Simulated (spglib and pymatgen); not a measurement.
## HoTeClO3 in Pnma

```cif
data_Cl4Ho4O12Te4
_chemical_formula_sum 'Ho4 Te4 Cl4 O12'
_space_group_name_H-M_alt 'Pnma'
_space_group_IT_number 62
_space_group_name_Hall '-P 2ac 2n'
_cell_length_a 7.39180
_cell_length_b 7.01112
_cell_length_c 9.13794
_cell_angle_alpha 90.000
_cell_angle_beta 90.000
_cell_angle_gamma 90.000
loop_
_space_group_symop_operation_xyz
  'x, y, z'
  '-x, -y, -z'
  '-x+1/2, -y, z+1/2'
  'x+1/2, y, -z+1/2'
  'x+1/2, -y+1/2, -z+1/2'
  '-x+1/2, y+1/2, z+1/2'
  '-x, y+1/2, -z'
  'x, -y+1/2, z'
loop_
_atom_site_label
_atom_site_type_symbol
_atom_site_symmetry_multiplicity
_atom_site_Wyckoff_symbol
_atom_site_fract_x
_atom_site_fract_y
_atom_site_fract_z
_atom_site_occupancy
Ho1 Ho 4 c 0.09308 0.25000 0.46374 1
Te1 Te 4 c 0.18327 0.25000 0.86923 1
Cl1 Cl 4 c 0.43153 0.25000 0.31313 1
O1 O 4 c 0.24207 0.25000 0.66983 1
O2 O 8 d 0.14453 0.56599 0.43537 1
```

### Question
How many optical modes are there at Γ, of which symmetry, and which show in IR and Raman spectra?

### Answer
Point group mmm, 24 atoms in the primitive cell, 72 modes. Γ = 11Ag + 7B1g + 11B2g + 7B3g + 7Au + 11B1u + 7B2u + 11B3u. Acoustic: B1u + B2u + B3u. IR active: 10B1u + 6B2u + 10B3u. Raman active: 11Ag + 7B1g + 11B2g + 7B3g. Silent: 7Au. (Labels as in phonopy's character tables, standard setting.)

### Question
Can this crystal be polar, piezoelectric or chiral, and how many independent tensor components has it?

### Answer
| Quantity | Value |
|---|---|
| Point group | mmm |
| Centre of inversion | yes |
| Chiral (Sohncke) group | no |
| Spontaneous polarisation | forbidden |
| Dielectric tensor | 3 independent; non-zero ε11, ε22, ε33 |
| Piezoelectric tensor | all zero |
| Elastic tensor | 9 independent; non-zero C11, C12, C13, C22, C23, C33, C44, C55, C66 |

(Cartesian frame: a along x, b in the xy plane; Voigt indices.)

Structure: Materials Project mp-559805, relaxed with DFT. Analysis: spglib and pymatgen, 0.01 Å.
